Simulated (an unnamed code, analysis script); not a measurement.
# Integrating the holding field of BaMn2As2

For BaMn2As2, rebuild E(M) from the holding fields alone, and find where a free run should settle.

Main program and level: unnamed code; PBE, PAW set soft_2.

In doubt: warnings of the run leave room for a lower electronic state (analysis script), so energies may not be the lowest and differences between runs may mislead.

### 1. Starting point

The structure is tetragonal, space group I4/mmm (No. 139). The conventional cell has a = 4.264 Å, b = 4.264 Å, c = 13.381 Å, α = 90.00°, β = 90.00°, γ = 90.00°. Nearest to Ba lie 8 As at 3.54 Å. Mn has 4 As at 2.61 Å nearest. As has 4 Mn at 2.61 Å and 4 Ba at 3.54 Å nearest. Farther neighbours are not listed.

The cell comes from the Materials Project, a database of computed structures, and the real compound, where it exists, may take another one.

The cell of this run holds 5 atoms, 2 of them with a starting moment; values «a cell» refer to the cell of the run in question.

### 2. One of the runs

input.yaml reads:

```yaml
crystal:
  lattice:
    - [-2.1318397545, 2.1318397545, 6.6904855244]
    - [2.1318397545, -2.1318397545, 6.6904855244]
    - [2.1318397545, 2.1318397545, -6.6904855244]
  atoms:
    - { symbol: Ba, position: [0.0, 0.0, 0.0] }
    - { symbol: Mn, position: [0.75, 0.25, 0.5], spin: 0.5555 }
    - { symbol: Mn, position: [0.25, 0.75, 0.5], spin: 0.5555 }
    - { symbol: As, position: [0.63807672, 0.63807672, 0.0] }
    - { symbol: As, position: [0.36192328, 0.36192328, 0.0] }
magnetization:
  spin_polarized: true
  initial_magnetization: 1.111
  spin_locking: { lock_magnetization: hard }
kpoints:
  mp_grid: { grid: [12, 12, 12] }
hamiltonian:
  xc: pbe
scf:
  occupations: { method: fermi_dirac, width: 0.05 }
  max_iter: 120
  convergence: { dr2_threshold: 1.0e-08 }
basis:
  ecutwfc: 420.0
```

Started as:

```
$ dft run input.yaml --threads 1 --pin off --max-ram 2560MiB --backend cpu --events-out ev --progress --plain --runs-dir out
```

Numbers of over 12 decimals in the logs are rounded to 6 here.

Log:

```text
[...]
E_nonlocal   = -796.582115
  E_hartree    = 4757.156256
  E_xc         = -548.644730
  E_vxc        = -578.257345  (∫ρ·V_xc dr)
  E_paw        = -11500.391265  (= ΣΔE_a)
  E_vpaw       = -177.581410  (= ΣTr[D̂ρ^β])
  E_aug_tail   = -0.000007  (compensation charges beyond the density's cutoff)
  E_ewald      = -6299.276205
  E_smearing   = -0.068910  (= −TS)
  E_closure    = -0.000000  (closes the sum)
  Σ components = -23460.373294   (vs F -23460.373294, Δ=0.00e0)
[key lines of the parts left out:]
SCF converged after 17 iterations
Magnetization: 1.1110 μB (35.5555 up, 34.4445 down)
Free energy (F): -23460.373294 eV
Fermi energy:    10.025845 (↑ 9.785568, ↓ 10.266123) eV
```

The job ended after 8.6 min (1 thread of Arm Neoverse V1, shared host; peak memory 1.9 GiB).

### 3. The table

The runs differ in the fixed total moment M alone. Energies count from a run without spin. The field is B = (E_F↑ − E_F↓)/2μB.

| M (μB a cell) | E (meV a cell) | B (T) |
| --- | --- | --- |
| 1.111 | -191.41 | -4151 |
| 2.222 | ? | -6511 |
| 3.333 | -941.90 | -4808 |
| 4.444 | -1184.69 | -3051 |
| 5.556 | -1403.20 | -3603 |
| 6.667 | -1610.99 | -2618 |
| 7.778 | -1709.68 | -140 |
| 8.889 | -1596.91 | 3823 |
| 10 | -1121.63 | 15718 |

Wanted: E at M = 2.222 μB.

### 4. The relation

Moving δN electrons from the down to the up channel costs (E_F↑ − E_F↓) δN and raises M by 2 μB δN, so dE/dM = (E_F↑ − E_F↓)/2μB = B, and one tesla is 0.05788 meV per μB. Between neighbours the trapezoid rule gives ΔE ≈ ½ (B₁ + B₂) ΔM × 0.05788:

| from M | to M | ΔE by the rule (meV) | ΔE of the runs (meV) |
| --- | --- | --- | --- |
| 1.111 | 2.222 | -342.85 | ? |
| 2.222 | 3.333 | -363.96 | ? |
| 3.333 | 4.444 | -252.68 | -242.79 |
| 4.444 | 5.556 | -214.13 | -218.51 |
| 5.556 | 6.667 | -200.01 | -207.79 |
| 6.667 | 7.778 | -88.68 | -98.69 |
| 7.778 | 8.889 | 118.43 | 112.77 |
| 8.889 | 10 | 628.33 | 475.28 |

So E(2.222) ≈ -191.41 + ½ × (-4151 + -6511) × 1.111 × 0.05788 = -534.3 meV.

### 5. Where the field vanishes

B changes sign from negative to positive between 7.778 and 8.889 μB, a minimum of E. Linear interpolation puts B = 0 at M = 7.778 + 140 × 1.111 / 3964 = 7.82 μB.

### 6. Results

```
predicted energy                           : -534 meV
computed energy                            : -565 meV
moment at B = 0, by hand and by a free run : 7.82 and 7.83 μB
```

In words: The rule predicts -534.3 meV, and the run gave -565.4 meV; the trapezoid rule takes B as linear between the points. A free run settled at 7.83 μB, against 7.82 μB by hand. Among the visible rows the rule misses from 8.889 to 10 μB: there B bends sharply or the runs change branch. Only parallel starts were used; spin–orbit coupling and spin fluctuations are left out. Energies are free energies at a smearing of 0.05 eV, and with partly filled levels differences shift, at times strongly, as the smearing goes to zero.

[Logs and program files are shortened in this print: banners, set-up blocks, solver, clock and traceback lines can be left out without a mark of their own.]

[Logs are printed without paths, hosts, clocks, repeated set-up lines and the standing remarks that a program may print on its own settings, such as how far it seeks lower states.]

[Hosts, paths, dates, database ids (printed as entryN), source tags and the programs' standing remarks are cut or masked in the printed files.]
